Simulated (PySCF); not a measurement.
Gas-phase reaction: 2 LiCl = 2 Li + Cl₂

Energies from PySCF, thermal terms from the rigid-rotor harmonic-oscillator model, ideal gas at 1 bar. Table values come from the NASA 1993 polynomials. † marks an energy on the PBE0/def2-TZVP geometry and frequencies; other levels use their own. CCSD(T) freezes the core. 6-31G* has spherical d functions here. Open shells (unrestricted): Li (multiplicity 2); the rest are closed-shell singlets. B3LYP is the form with VWN-RPA correlation. For Li the outer core is correlated in a valence basis, which is rough. For this reaction the table lies outside the span of B3LYP, CCSD(T), M06-2X, MP2, PBE0, r2SCAN, ωB97M-V, ωB97X-V in their largest bases here; which side is off was not settled. CCSD(T) isn't extrapolated to the basis-set limit; its ΔH°(298 K) is 647.3 kJ in def2-SVP and 670.1 kJ in def2-TZVPP. The harmonic model lacks anharmonicity and excited electronic states, which grow with temperature; levels with a mode under 35 cm⁻¹ are left out.

log10 K (1 bar standard state):

| T (K) | table | B3LYP/6-31G* | B3LYP/def2-TZVP† | CCSD(T)/def2-TZVPP† |
|---|---|---|---|---|
| 500 | -70.2 | -67.5 | -66.3 | -66.0 |
| 600 | -57.8 | -55.6 | -54.6 | -54.3 |
| 1000 | -33.0 | -31.6 | -31.0 | -30.9 |
| 1600 | -19.0 | -18.1 | -17.7 | -17.6 |
| 1800 | -16.4 | -15.6 | -15.3 | -15.2 |
Ten kJ in ΔG° is worth 1.04 decades in K at 500 K and 0.29 at 1800 K.
